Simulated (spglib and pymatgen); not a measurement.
Data:

```
CELL_PARAMETERS angstrom
      2.79836     1.61563     6.69953
     -2.79836     1.61563     6.69953
      0.00000    -3.23127     6.69953
ATOMIC_POSITIONS crystal
  Sr 0.00000 0.00000 0.00000
  Sr 0.20300 0.20300 0.20300
  Sr 0.79700 0.79700 0.79700
  As 0.59366 0.59366 0.59366
  As 0.40634 0.40634 0.40634
  O  0.26918 0.76526 0.26918
  O  0.73082 0.23474 0.73082
  O  0.26918 0.26918 0.76526
  O  0.73082 0.73082 0.23474
  O  0.76526 0.26918 0.26918
  O  0.23474 0.73082 0.73082
  O  0.67752 0.67752 0.67752
  O  0.32248 0.32248 0.32248
```

**Question.** Find the space group, the conventional cell and the occupied Wyckoff positions.

**Answer.** Trigonal, point group -3m, Pearson symbol hR13; the primitive cell holds 13 atoms. Sites, in one of the equivalent choices of origin:

Space group R-3m, hexagonal axes (No. 166); a = b = 5.5967 Å, c = 20.0986 Å, α = β = 90.00°, γ = 120.00°

| atom | site | symmetry | x | y | z |
|---|---|---|---|---|---|
| Sr | 3a | -3m | 0.0000 | 0.0000 | 0.0000 |
| Sr | 6c | 3m | 0.0000 | 0.0000 | 0.2030 |
| As | 6c | 3m | 0.0000 | 0.0000 | 0.4063 |
| O | 18h | .m | 0.1680 | 0.3359 | 0.1012 |
| O | 6c | 3m | 0.0000 | 0.0000 | 0.3225 |

Coordinates from mp-755082 of the Materials Project (computed, not measured). (spglib and pymatgen; tolerance 0.01 Å.)
